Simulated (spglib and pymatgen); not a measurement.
K2ZrO3 structure problem

The cell below is in an arbitrary setting: basis, origin, orientation and order of atoms are not standard.

```
CELL_PARAMETERS angstrom
      6.84051     4.39081   -11.23743
      1.75065     8.27535    -8.50569
      8.92819     0.47154    -1.77439
ATOMIC_POSITIONS crystal
  K  0.60729 0.15805 0.37970
  K  0.27873 0.15805 0.70826
  K  0.63869 0.62665 0.84830
  K  0.53767 0.39911 0.67686
  K  0.86623 0.39911 0.34830
  K  0.83483 0.93051 0.87970
  K  0.31013 0.62665 0.17686
  K  0.50627 0.93051 0.20826
  O  0.86926 0.23180 0.62120
  O  0.40725 0.56513 0.42321
  O  0.73771 0.99203 0.63335
  O  0.05510 0.54596 0.93536
  O  0.94785 0.02453 0.92321
  O  0.08986 0.01120 0.12120
  O  0.20521 0.02453 0.66585
  O  0.66461 0.56513 0.16585
  O  0.48035 0.99203 0.89071
  O  0.19711 0.53263 0.13335
  O  0.27570 0.32536 0.43536
  O  0.93975 0.53263 0.39071
  Zr 0.20238 0.89868 0.55688
  Zr 0.25958 0.34148 0.99968
  Zr 0.94258 0.65848 0.49968
  Zr 0.88538 0.21568 0.05688
```

Problem. Find the space group, the conventional cell and the occupied Wyckoff positions.

Solution. Orthorhombic, point group mmm, Pearson symbol oP24; the primitive cell holds 24 atoms. Sites, in one of the equivalent choices of origin:

Space group Pnma (No. 62); a = 5.8843 Å, b = 10.4531 Å, c = 6.9612 Å, α = β = γ = 90.00°

| atom | site | symmetry | x | y | z |
|---|---|---|---|---|---|
| K | 8d | 1 | 0.2343 | 0.0857 | 0.6138 |
| Zr | 4c | .m. | 0.2786 | 0.2500 | 0.1585 |
| O | 8d | 1 | 0.0162 | 0.1213 | 0.2297 |
| O | 4c | .m. | 0.1571 | 0.7500 | 0.3897 |

The structure is the DFT-relaxed one (GGA, GGA+U or r2SCAN) of Materials Project entry mp-18449. (spglib and pymatgen; tolerance 0.01 Å.)
